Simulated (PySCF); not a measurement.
C4H5ClSi.

```xyz
11

C     -3.4729    -0.9365     1.0640
C     -2.6354    -1.4980     0.1751
C     -1.3323    -1.0087    -0.1178
C     -0.2089    -0.6044    -0.3843
Si     1.4608     0.0073    -0.7716
Cl     1.8845     1.6835     0.3851
H     -3.1907    -0.0447     1.6291
H     -4.4629    -1.3620     1.2437
H     -2.9486    -2.3931    -0.3762
H      2.4703    -1.0361    -0.4611
H      1.5407     0.3999    -2.2011
```

Geometry optimised at B3LYP-D3(BJ)/def2-SVP. This is a generated structure with no PubChem entry under its InChIKey; it may be hypothetical.

Computed with B3LYP/pcSseg-1 (PySCF). Non-relativistic, no solvent.

**Question.** Give the absolute GIAO shielding of each atom: isotropic value and principal components (ppm). (An estimate is asked for; the answer gives what the named calculation found.)

**Answer.** 
```
atom  σ(iso)    σ11    σ22     σ33   span
----  ------  -----  -----  ------  -----
C1      37.6  -92.9   47.8   157.8  250.8
C2      54.7  -58.9   69.6   153.2  212.1
C3      64.3  -34.6  -33.2   260.9  295.5
C4      84.4    8.7   29.3   215.2  206.5
Si5    382.2  356.1  358.4   432.2   76.0
Cl6    961.9  877.7  979.5  1028.5  150.8
H7      25.3   21.5   24.8    29.5    8.0
H8      25.5   22.4   25.4    28.7    6.3
H9      25.5   22.8   25.7    27.9    5.1
H10     26.2   22.4   24.8    31.5    9.2
H11     26.2   22.4   24.8    31.5    9.2
```
